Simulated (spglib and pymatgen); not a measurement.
Simulated powder pattern, Cu Kα1, λ = 1.54056 Å (kinematic, ideal powder, no thermal factors, no anomalous dispersion; the 14 strongest lines at most, above 1 %, up to 2θ = 90°):

| 2θ (°) | I/Imax (%) |
|---|---|
| 20.19 | 45 |
| 27.45 | 6.5 |
| 32.16 | 60 |
| 37.31 | 4.8 |
| 38.27 | 100 |
| 41.03 | 18 |
| 53.07 | 28 |
| 57.34 | 11 |
| 61.43 | 24 |
| 67.28 | 12 |
| 71.05 | 8.2 |
| 72.91 | 11 |
| 72.92 | 14 |
| 81.92 | 13 |

Question: To which candidate does the pattern belong?
(A) EuAl3Ag2, P6/mmm (No. 191), a = b = 5.5616 Å, c = 4.3955 Å, α = β = 90.00°, γ = 120.00°
(B) Eu2(AlAg)5, Pmmm (No. 47), a = 4.4357 Å, b = 5.4947 Å, c = 9.7563 Å, α = β = γ = 90.00°
(C) LaEuAl4, F-43m (No. 216), a = b = c = 8.0848 Å, α = β = γ = 90.00°
(D) Eu(AlGe)2, P-3m1 (No. 164), a = b = 4.2180 Å, c = 7.1965 Å, α = β = 90.00°, γ = 120.00°

Answer: A, EuAl3Ag2, P6/mmm (No. 191), a = b = 5.5616 Å, c = 4.3955 Å, α = β = 90.00°, γ = 120.00°

Other candidates: Eu2(AlAg)5, DFT-relaxed, Materials Project mp-1225828; LaEuAl4, DFT-relaxed, Materials Project mp-1223023; Eu(AlGe)2, DFT-relaxed, Materials Project mp-20151.

The structure is the DFT-relaxed one (GGA, GGA+U or r2SCAN) of Materials Project entry mp-1225214. Analysis: spglib and pymatgen, 0.01 Å.
